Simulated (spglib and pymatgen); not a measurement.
# CeNi5 in P6/mmm

Space group P6/mmm (No. 191); a = 4.8412 Å, b = 4.8412 Å, c = 3.9542 Å, α = 90.00°, β = 90.00°, γ = 120.00°

| atom | site | symmetry | x | y | z |
|---|---|---|---|---|---|
| Ce | 1a | 6/mmm | 0.0000 | 0.0000 | 0.0000 |
| Ni | 3g | mmm | 0.5000 | 0.5000 | 0.5000 |
| Ni | 2c | -6m2 | 0.3333 | 0.6667 | 0.0000 |

**Question.** Generate every atomic position in the conventional cell.

**Answer.** 6 atoms, in fractional coordinates:

```tsv
atom	x	y	z
Ce	0.0000	0.0000	0.0000
Ni	0.0000	0.5000	0.5000
Ni	0.5000	0.0000	0.5000
Ni	0.5000	0.5000	0.5000
Ni	0.3333	0.6667	0.0000
Ni	0.6667	0.3333	0.0000
```

Coordinates from mp-1910 of the Materials Project (computed, not measured). Analysis: spglib and pymatgen, 0.01 Å.
